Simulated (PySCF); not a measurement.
Gas-phase reaction: 2 SnHCl₃ + H₂ ⇌ 2 SnH₂ + 3 Cl₂

Computed with PySCF (xtb for GFN2) and rigid-rotor harmonic-oscillator thermochemistry at 1 bar. † marks an energy on the PBE0/def2-TZVP geometry and frequencies; other levels use their own. MP2 and CCSD(T) freeze the core. All species are closed-shell singlets. B3LYP is the form with VWN-RPA correlation. Sn: scalar-relativistic def2 core potential, no spin-orbit coupling. SnHCl₃, SnH₂: computed as isolated molecules; such fragments, hydroxides, amides, oligomers or adducts are transient or little studied in the gas. MP2 isn't extrapolated to the basis-set limit; its ΔH°(298 K) is 1263.5 kJ in def2-SVP and 1220.2 kJ in def2-TZVPP. CCSD(T) isn't extrapolated to the basis-set limit; its ΔH°(298 K) is 1173.9 kJ in def2-SVP and 1157.2 kJ in def2-TZVPP. The harmonic model lacks anharmonicity and excited electronic states, which grow with temperature; levels with a mode under 35 cm⁻¹ are left out. Soft modes under 120 cm⁻¹ make the harmonic entropy rough for SnHCl₃.

ΔH° and ΔS° at 298 K: B3LYP/def2-TZVP† 1077 kJ, 306 J/K; CCSD(T)/def2-SVP† 1174 kJ, 306 J/K; GFN2-xTB 645 kJ, 286 J/K; MP2/def2-SVP† 1263 kJ, 306 J/K; LDA/def2-TZVP† 1140 kJ, 306 J/K.

**Question.** With the heat capacities included, give log10 K (1 bar) at 600, 1000, 1200, 1800, 2500 K from B3LYP/def2-TZVP†, CCSD(T)/def2-SVP†, GFN2-xTB, MP2/def2-SVP†, LDA/def2-TZVP†.

**Answer.** 
```tsv
T (K)	B3LYP/def2-TZVP†	CCSD(T)/def2-SVP†	GFN2-xTB	MP2/def2-SVP†	LDA/def2-TZVP†
600	-78.1	-86.5	-41.6	-94.3	-83.6
1000	-41.1	-46.1	-19.6	-50.8	-44.3
1200	-31.8	-36.1	-14.2	-40.0	-34.6
1800	-16.6	-19.4	-5.2	-22.0	-18.5
2500	-8.2	-10.2	-0.4	-12.1	-9.5
```
